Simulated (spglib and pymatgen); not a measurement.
This cell was written in a non-standard basis with a shifted origin.

```
CELL_PARAMETERS angstrom
     -3.55896    -3.56064    15.10756
      0.00000     0.00000   -10.07171
      0.00000    -7.12129    10.07171
ATOMIC_POSITIONS crystal
  Al 0.56882 0.75694 0.33336
  Al 0.56882 0.75694 0.83336
  Cr 0.06882 0.25694 0.33336
  Cr 0.06882 0.75694 0.83336
  S  0.60990 0.55808 0.31282
  S  0.06882 0.47702 0.31367
  S  0.06882 0.49748 0.81367
  S  0.52774 0.47592 0.85390
  S  0.06882 0.03686 0.35305
  S  0.60990 0.03796 0.81282
  S  0.06882 0.01640 0.85305
  S  0.52774 0.95580 0.35390
  Zn 0.06882 0.63249 0.08336
  Zn 0.06882 0.88139 0.58336
```

Problem. Find the space group, the conventional cell and the occupied Wyckoff positions.

Solution. Orthorhombic, point group mmm, Pearson symbol oI28; the primitive cell holds 14 atoms. Sites, in one of the equivalent choices of origin:

Space group Imma (No. 74); a = 7.118 Å, b = 7.121 Å, c = 10.072 Å, α = 90.00°, β = 90.00°, γ = 90.00°

```
atom  site  symmetry       x       y       z
----  ----  --------  ------  ------  ------
Al      4d     .2/m.  0.2500  0.2500  0.7500
Zn      4e       mm2  0.0000  0.2500  0.3744
Cr      4a     2/m..  0.0000  0.0000  0.0000
S       8i       .m.  0.2295  0.7500  0.0101
S       8h       m..  0.0000  0.5197  0.2398
```

The structure is the DFT-relaxed one (GGA, GGA+U or r2SCAN) of Materials Project entry mp-1228837. (spglib and pymatgen; tolerance 0.01 Å.)
